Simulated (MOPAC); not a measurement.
MOPAC input (PM3):

```
PM3 FORCE THERMO(298,298) PRECISE LET GEO-OK AUX(PRECISION=9) THREADS=1
C3H8O

O     0.02708738 1    1.37849030 1   -0.14610212 1
C     0.00199829 1    0.05835824 1    0.36870040 1
H     0.87794021 1    1.73713357 1    0.06740265 1
H     0.01679155 1    0.11745423 1    1.48525493 1
C    -1.31059126 1   -0.56667853 1   -0.09149477 1
C     1.19510439 1   -0.76570531 1   -0.11259047 1
H    -1.36629245 1   -0.63926132 1   -1.18584009 1
H     1.23764602 1   -0.82014394 1   -1.20856706 1
H    -2.17613125 1    0.02025569 1    0.24198589 1
H     2.14838242 1   -0.34385109 1    0.23293715 1
H    -1.41764422 1   -1.58013083 1    0.31541044 1
H     1.13414353 1   -1.79359928 1    0.26646081 1
```

Question: Which zero-point energy does it print?

Answer: 67.07 kcal/mol, from the harmonic wavenumbers of PM3.
